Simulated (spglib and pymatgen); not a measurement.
Space group P-3c1 (No. 165); a = b = 5.9040 Å, c = 15.1410 Å, α = β = 90.00°, γ = 120.00°

```
atom  site  symmetry       x       y       z
----  ----  --------  ------  ------  ------
K       2a       32.  0.0000  0.0000  0.2500
In      2b      -3..  0.0000  0.0000  0.0000
W       4d       3..  0.3333  0.6667  0.1233
O      12g         1  0.2106  0.3301  0.0868
O       4d       3..  0.3333  0.6667  0.2404
```

### Question
Decompose the zone-centre vibrations into irreducible representations and say which are IR or Raman active.

### Answer
Point group -3m, 24 atoms in the primitive cell, 72 modes. Γ = 5A1g + 6A2g + 11Eg + 6A1u + 7A2u + 13Eu. Acoustic: A2u + Eu. IR active: 6A2u + 12Eu. Raman active: 5A1g + 11Eg. Silent: 6A2g + 6A1u. (Labels as in phonopy's character tables, standard setting.)

Coordinates from mp-557734 of the Materials Project (computed, not measured). Worked out with spglib and pymatgen to 0.01 Å.
